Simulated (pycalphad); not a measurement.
An equivalent pycalphad script:

```python
from pycalphad import Database, equilibrium, calculate, variables as v
import numpy as np
db = Database('COST507.tdb')
comps = ['CU', 'Y', 'VA']
phases = ['BCC_A2', 'CU2Y_H', 'CU2Y_R', 'CU4Y', 'CU6Y', 'CU7Y2', 'CUY', 'FCC_A1', 'HCP_A3', 'LIQUID']
eq = equilibrium(db, comps, phases, {v.X('Y'): 0.126, v.T: np.arange(2000, 499, -75), v.P: 101325, v.N: 1}, output=['HM', 'SM'])
```

CALPHAD calculation (pycalphad, COST 507 light-alloy database (1999)), 1 atm. These are 1990s assessments: newer ones move some temperatures and phases. Amounts are mole fractions of atoms. Diffusion is slow at the low end, where real alloys seldom reach equilibrium.

Results at three of the temperatures:

```
T = 2000.00 K, P = 101325 Pa, N = 1 mol of atoms
G = -145426 J/mol, H = 51924 J/mol, S = 98.68 J/(mol K)  (SER reference)
chemical potentials (J/mol): Cu -133037, Y -231366
phase             fraction      x(Cu)       x(Y)
LIQUID              1.0000     0.8740     0.1260
```

```
T = 1850.00 K, P = 101325 Pa, N = 1 mol of atoms
G = -130815 J/mol, H = 46996 J/mol, S = 96.11 J/(mol K)  (SER reference)
chemical potentials (J/mol): Cu -118712, Y -214765
phase             fraction      x(Cu)       x(Y)
LIQUID              1.0000     0.8740     0.1260
```

```
T = 1700.00 K, P = 101325 Pa, N = 1 mol of atoms
G = -116603 J/mol, H = 42068 J/mol, S = 93.34 J/(mol K)  (SER reference)
chemical potentials (J/mol): Cu -104769, Y -198689
phase             fraction      x(Cu)       x(Y)
LIQUID              1.0000     0.8740     0.1260
```

Changes of the phase set, refined by bisection:

```json
[
 {"T (°C)": "907.2", "phases above": "liquid", "phases below": "CU6Y + liquid"},
 {"T (°C)": "879.6", "phases above": "CU6Y + liquid", "phases below": "CU6Y + fcc"}
]
```

Database names, with the compositions (at.%) that they take in these runs: CU6Y: Cu 85-87 Y 13-15.
